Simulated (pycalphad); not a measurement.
Source of the numbers: pycalphad with the COST 507 light-alloy database (1999); pressure 1 atm. These are 1990s assessments: newer ones move some temperatures and phases. Amounts are mole fractions of atoms.

Give the equilibrium state of Al-1.55W (at.%) at 302 °C.

fcc, fraction 0.799, with <0.01 W at.%; AL12W, fraction 0.201, with 7.7 W at.%.

Give the equilibrium state of Al-1.55W (at.%) at 827 °C.

liquid, fraction 0.915, with 0.15 W at.%; AL5W, fraction 0.085, with 16.7 W at.%.

Database names, with the compositions (at.%) that they take in these runs: AL5W: Al 83 W 17; AL12W: Al 92 W 8.
